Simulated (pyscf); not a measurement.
Structures and frequencies: ωB97X-D3(BJ)/def2-SVP in PySCF.

Q: For HO–Si(OH)(OH)–OH + HBr -> HO–Si(OH)(OH)–Br + H₂O, a four-centre exchange (singlet surface; O–Si, Br–H broken, Br–Si, H–O formed), PBE/def2-TZVP gives ΔE‡ = 12.1 kcal/mol and ΔE = +3.8 kcal/mol (zero: the separated reactants). In which direction and how far do PBE0-D3(BJ)/def2-TZVP, M06-2X/def2-TZVP, ωB97M-D3(BJ)/def2-TZVP move these?

A: PBE0-D3(BJ): ΔE‡ = 11.5 kcal/mol, ΔE = +3.4 kcal/mol; M06-2X: ΔE‡ = 13.7 kcal/mol, ΔE = +6.4 kcal/mol; ωB97M-D3(BJ): ΔE‡ = 14.4 kcal/mol, ΔE = +5.5 kcal/mol. PBE's barrier lies among them. Its reaction energy lies among theirs. On the reactant side the descent ends in a complex, 6.3 kcal/mol under the separated species and 19.0 kcal/mol under the saddle at ωB97X-D3(BJ)/def2-TZVP. On the product side the descent ends in an adduct with a O–Si contact (not fully relaxed), 0.4 kcal/mol under the separated species and 11.0 kcal/mol under the saddle at ωB97X-D3(BJ)/def2-TZVP. What is counted as broken (O–Si) persists as a longer contact in the product adduct; parting that adduct is a step of its own. One saddle was located; it need not be the lowest between these sides. Elements up to Kr have no core potential and no relativistic terms here.
